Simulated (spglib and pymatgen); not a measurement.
Dy4Ga12Ni in Im-3m

Space group Im-3m (No. 229); a = 8.4969 Å, b = 8.4969 Å, c = 8.4969 Å, α = 90.00°, β = 90.00°, γ = 90.00°

| atom | site | symmetry | x | y | z |
|---|---|---|---|---|---|
| Dy | 8c | .-3m | 0.2500 | 0.2500 | 0.2500 |
| Ga | 12d | -4m.2 | 0.0000 | 0.2500 | 0.5000 |
| Ga | 12e | 4m.m | 0.0000 | 0.0000 | 0.2875 |
| Ni | 2a | m-3m | 0.0000 | 0.0000 | 0.0000 |

Q: List all atoms of the conventional cell.

A: 34 atoms, in fractional coordinates:

```tsv
atom	x	y	z
Dy	0.2500	0.2500	0.2500
Dy	0.2500	0.2500	0.7500
Dy	0.2500	0.7500	0.2500
Dy	0.2500	0.7500	0.7500
Dy	0.7500	0.2500	0.2500
Dy	0.7500	0.2500	0.7500
Dy	0.7500	0.7500	0.2500
Dy	0.7500	0.7500	0.7500
Ga	0.0000	0.2500	0.5000
Ga	0.0000	0.5000	0.2500
Ga	0.0000	0.5000	0.7500
Ga	0.0000	0.7500	0.5000
Ga	0.2500	0.0000	0.5000
Ga	0.2500	0.5000	0.0000
Ga	0.5000	0.0000	0.2500
Ga	0.5000	0.0000	0.7500
Ga	0.5000	0.2500	0.0000
Ga	0.5000	0.7500	0.0000
Ga	0.7500	0.0000	0.5000
Ga	0.7500	0.5000	0.0000
Ga	0.0000	0.0000	0.2875
Ga	0.0000	0.0000	0.7125
Ga	0.0000	0.2875	0.0000
Ga	0.0000	0.7125	0.0000
Ga	0.2125	0.5000	0.5000
Ga	0.2875	0.0000	0.0000
Ga	0.5000	0.2125	0.5000
Ga	0.5000	0.5000	0.2125
Ga	0.5000	0.5000	0.7875
Ga	0.5000	0.7875	0.5000
Ga	0.7125	0.0000	0.0000
Ga	0.7875	0.5000	0.5000
Ni	0.0000	0.0000	0.0000
Ni	0.5000	0.5000	0.5000
```

Structure: Materials Project mp-1189966, relaxed with DFT. Analysis: spglib and pymatgen, 0.01 Å.
